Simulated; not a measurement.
Planning a run of the program on SnWO4 (Pnna). The input:

```yaml
crystal:
  lattice:
    - [5.627, 0.0, 0.0]
    - [0.0, 11.6486, 0.0]
    - [0.0, 0.0, 4.9973]
  atoms:
    - { symbol: Sn, position: [0.25, 0.0, 0.2196] }
    - { symbol: Sn, position: [0.25, 0.5, 0.2804] }
    - { symbol: Sn, position: [0.75, 0.0, 0.7804] }
    - { symbol: Sn, position: [0.75, 0.5, 0.7196] }
    - { symbol: W, position: [0.6677, 0.25, 0.25] }
    - { symbol: W, position: [0.8323, 0.75, 0.25] }
    - { symbol: W, position: [0.3323, 0.75, 0.75] }
    - { symbol: W, position: [0.1677, 0.25, 0.75] }
    - { symbol: O, position: [0.3765, 0.2987, 0.9988] }
    - { symbol: O, position: [0.1235, 0.7013, 0.9988] }
    - { symbol: O, position: [0.3765, 0.2013, 0.5012] }
    - { symbol: O, position: [0.1235, 0.7987, 0.5012] }
    - { symbol: O, position: [0.6235, 0.7013, 0.0012] }
    - { symbol: O, position: [0.8765, 0.2987, 0.0012] }
    - { symbol: O, position: [0.6235, 0.7987, 0.4988] }
    - { symbol: O, position: [0.8765, 0.2013, 0.4988] }
    - { symbol: O, position: [0.1019, 0.3961, 0.6037] }
    - { symbol: O, position: [0.3981, 0.6039, 0.6037] }
    - { symbol: O, position: [0.1019, 0.1039, 0.8963] }
    - { symbol: O, position: [0.3981, 0.8961, 0.8963] }
    - { symbol: O, position: [0.8981, 0.6039, 0.3963] }
    - { symbol: O, position: [0.6019, 0.3961, 0.3963] }
    - { symbol: O, position: [0.8981, 0.8961, 0.1037] }
    - { symbol: O, position: [0.6019, 0.1039, 0.1037] }
kpoints:
  mp_grid: { grid: [6, 4, 6] }
hamiltonian:
  xc: lda
scf:
  occupations: { method: fixed }
gw:
  n_empty_bands: 224
  ecut_chi: 110
  qp_bands: [v1, c1]
  qp_kpoints: []
  bse:
    transition_bands: [v4, c2]
    qp_source: scissors
    spin: singlet
    broadening: 0.1
    e_max: 5
    de: 0.05
    n_excitons: 8
    scissors: 1.124
```

```sh
dft run input.yaml --threads 16 --pin off --max-ram 92160MiB --backend cuda --events-out ev --progress --plain --runs-dir out --devices 1 --max-vram 157GiB
```

Q: Estimate wall time and host memory on 1 × NVIDIA GB200 with 16 threads of Arm Neoverse V2, shared host.

It took 76 s; on shared hardware allow 38 s to 2.5 min. Peak host memory was 7.6 GiB. The sizes that set the cost: 6429 plane waves a state, 48 irreducible k points, 328 bands summed, 855 plane waves in the screening, 1160 rows in the electron-hole matrix and 9 SCF cycles.

The kernel grows as the square of the matrix size, and full diagonalisation as its cube.

[Paths, hosts, dates, memory and timing lines, banners, echoed tables and standing remarks are left out of the program output.]

[Logs are printed without paths, hosts, clocks, repeated set-up lines and the standing remarks that a program may print on its own settings, such as how far it seeks lower states.]

[Runs of the session that timed out or met a known fault of the program may be left out.]

[Cells called generated may have been cut or substituted from an entry of the Crystallography Open Database or the Materials Project.]

[Hosts, paths, dates, database ids (printed as entryN), source tags and the programs' standing remarks are cut or masked in the printed files.]
